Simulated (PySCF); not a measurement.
Gas-phase reaction: 3 SnH2Cl2 + 2 O3 = 3 Sn(OH)2 + 3 Cl2

Method: PySCF energies plus ideal-gas RRHO corrections (1 bar). † marks an energy on the PBE0/def2-TZVP geometry and frequencies; other levels use their own. MP2 and CCSD(T) freeze the core. All species are closed-shell singlets. B3LYP is the form with VWN-RPA correlation. Sn: scalar-relativistic def2 core potential, no spin-orbit coupling. SnH2Cl2, Sn(OH)2: computed as isolated molecules; such fragments, hydroxides, amides, oligomers or adducts are transient or little studied in the gas. MP2 isn't extrapolated to the basis-set limit. CCSD(T) isn't extrapolated to the basis-set limit. Strong static correlation: O3. Warning, large T1 diagnostic: O3 (CCSD(T)/def2-TZVPP†).

```
level                ΔH°(298 K), kJ
-------------------  --------------
B3LYP/def2-TZVP†               -950
BLYP/def2-TZVP†                 [?]
CCSD(T)/def2-TZVPP†             [?]
HF/def2-TZVP†                 -1083
MP2/def2-SVP†                  -664
MP2/def2-TZVPP†                 [?]
PBE/def2-SVP                   -649
r2SCAN/def2-TZVP†               [?]
ωB97M-V/def2-TZVP†             -929
```

Problem. Some entries are withheld; supply them.

Solution. 
- BLYP/def2-TZVP†, ΔH°(298 K), kJ: -907
- CCSD(T)/def2-TZVPP†, ΔH°(298 K), kJ: -885
- MP2/def2-TZVPP†, ΔH°(298 K), kJ: -889
- r2SCAN/def2-TZVP†, ΔH°(298 K), kJ: -820
